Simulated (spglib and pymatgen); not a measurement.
Total pair distribution g(r) of the ideal crystal, all pairs weighted alike, broadened by a Gaussian of σ = 0.08 Å:

(r (Å), g(r)): (2.3, 0.00); (2.4, 0.18); (2.5, 1.67); (2.6, 3.64); (2.7, 2.03); (2.8, 0.37); (2.9, 0.93); (3.0, 4.27); (3.1, 5.19); (3.2, 2.15); (3.3, 0.53); (3.4, 0.07); (3.5, 0.00); (3.6, 0.00); (3.7, 0.00); (3.8, 0.00); (3.9, 0.00); (4.0, 0.00); (4.1, 0.00); (4.2, 0.00); (4.3, 0.13); (4.4, 1.02); (4.5, 2.07); (4.6, 1.80); (4.7, 2.01); (4.8, 2.63); (4.9, 1.49); (5.0, 0.43); (5.1, 1.16); (5.2, 2.39); (5.3, 1.54); (5.4, 0.54); (5.5, 0.10); (5.6, 0.04); (5.7, 0.45); (5.8, 1.29); (5.9, 1.53); (6.0, 1.54)

### Question
To which candidate does the pair distribution belong?
A. Er(SiRu)2, I4/mmm (No. 139), a = b = 4.1539 Å, c = 9.4600 Å, α = β = γ = 90.00°
B. Er(GeRu)2, I4/mmm (No. 139), a = b = 4.2282 Å, c = 9.7485 Å, α = β = γ = 90.00°
C. ErFeRu, Imma (No. 74), a = 5.1449 Å, b = 5.3593 Å, c = 7.3254 Å, α = β = γ = 90.00°
D. Er2Mg3Ru, P4/mmm (No. 123), a = b = 3.3583 Å, c = 12.4968 Å, α = β = γ = 90.00°

### Answer
C, ErFeRu, Imma (No. 74), a = 5.1449 Å, b = 5.3593 Å, c = 7.3254 Å, α = β = γ = 90.00°

Other candidates: Er2Mg3Ru, DFT-relaxed, Materials Project mp-1018684; Er(GeRu)2, DFT-relaxed, Materials Project mp-571296; Er(SiRu)2, DFT-relaxed, Materials Project mp-5022.

Structure: Materials Project mp-1225543, relaxed with DFT. Worked out with spglib and pymatgen to 0.01 Å.
